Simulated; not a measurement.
Converging the plane-wave cutoff: Cs2O2 (Imm2, 4 atoms in the cell)

```yaml
crystal:
  lattice:
    - [-2.15602, 3.20259, 3.75994]
    - [2.15602, -3.20259, 3.75994]
    - [2.15602, 3.20259, -3.75994]
  atoms:
    - { symbol: Cs, position: [0.26021, 0.26021, 0.00000] }
    - { symbol: Cs, position: [0.74644, 0.74644, 0.00000] }
    - { symbol: O, position: [0.61720, 0.00000, 0.61720] }
    - { symbol: O, position: [0.38280, 0.00000, 0.38280] }
```

Method: PBEsol, default PAW files made with PBE (plane waves).

Base settings: basis.ecutwfc = 30.9 Ry; kpoints.mp_grid.grid = 6 6 6; hamiltonian.xc = pbesol; hamiltonian.pseudopotentials = {kind: paw} (the program's default PAW files); scf.occupations.method = fixed.

The second cell is the first with its lattice scaled by 0.98.

The mesh stays at the base's, so the ladder's end is converged at best in this setting alone.

The first pressure column holds the program's estimate of the finite-basis (Pulay) stress, which hides part of the cutoff error; the other is without it.

Only quantities that move along the ladder and can be compared are tabulated.

The count of work is k-points × plane waves × bands × iterations; it is no time. 

The starting cell comes from a database of computed structures (which also holds hypothetical and non-ambient phases and stackings), without a prior relaxation at this level. Its lattice was rescaled by up to half a per cent. One atom was moved a little off its site on purpose.

| basis.ecutwfc | free energy less the last step's (meV/atom) | energy of the compressed cell less the first (meV/atom) | pressure (GPa) | pressure without the Pulay estimate (GPa) | largest difference of a force vector from the last step's (eV/Å) | count of work / last |
|---|---|---|---|---|---|---|
| 10.7 Ry | 11195.86 | 11.09 | 1.23 | -132.57 | 0.623 | 0.094 |
| 12.5 Ry | 6680.06 | 37.55 | 2.00 | -100.69 | 4.676 | 0.12 |
| 14 Ry | 4184.14 | 31.65 | 2.64 | -74.96 | 4.913 | 0.12 |
| 15.4 Ry | 2628.37 | 28.32 | 1.67 | -54.45 | 3.756 | 0.15 |
| 16.9 Ry | 1571.93 | 14.72 | 0.88 | -37.64 | 2.293 | 0.17 |
| 18.4 Ry | 917.74 | 9.45 | -0.19 | -25.32 | 1.121 | 0.17 |
| 21.7 Ry | 264.96 | 3.43 | -0.72 | -10.06 | 0.121 | 0.19 |
| 24.6 Ry | 81.03 | 1.35 | -0.92 | -4.40 | 0.032 | 0.19 |
| 27.9 Ry | 18.55 | 1.46 | -0.89 | -1.89 | 0.011 | 0.23 |
| 30.9 Ry | 4.38 | 1.69 | -0.87 | -1.13 | 0.003 | 0.27 |
| 33.8 Ry | 1.41 | 1.71 | -0.86 | -0.92 | 0.006 | 0.31 |
| 37.1 Ry | 0.90 | 1.71 | -0.86 | -0.87 | 0.005 | 0.35 |
| 41.5 Ry | 0.68 | 1.69 | -0.87 | -0.87 | 0.004 | 0.42 |
| 46.3 Ry | 0.47 | 1.67 | -0.87 | -0.87 | 0.001 | 0.50 |
| 54 Ry | 0.36 | 1.66 | -0.87 | -0.87 | 0.000 | 0.62 |
| 61.7 Ry | 0.21 | 1.66 | -0.87 | -0.88 | 0.000 | 0.76 |
| 74.2 Ry | 0.00 | 1.66 | -0.87 | -0.87 | 0.000 | 1.0 |

Coarsest basis.ecutwfc that holds the free energy within 5 meV/atom of the last step, with all finer ones: 30.9 Ry, at 0.27 of the last step's count of work; the step before is off by 19 meV/atom.

Coarsest basis.ecutwfc that holds the pressure within 1 GPa of the last step, with all finer ones: 18.4 Ry, at 0.17 of the last step's count of work; the step before is off by 1.8 GPa.

Coarsest basis.ecutwfc that holds the energy of the compressed cell less the first within 1 meV/atom of the last step, with all finer ones: 24.6 Ry, at 0.19 of the last step's count of work; the step before is off by 1.8 meV/atom.

The energy difference between the two cells stays within 1 meV/atom of the last step's from 24.6 Ry on, the total only from 37.1 Ry on: much of the error is common to both cells and cancels.

At the lowest cutoff the pressure without the Pulay estimate lies 132 GPa under the last step's, the usual sign of Pulay stress in an incomplete plane-wave basis.

Keys are those of the program.
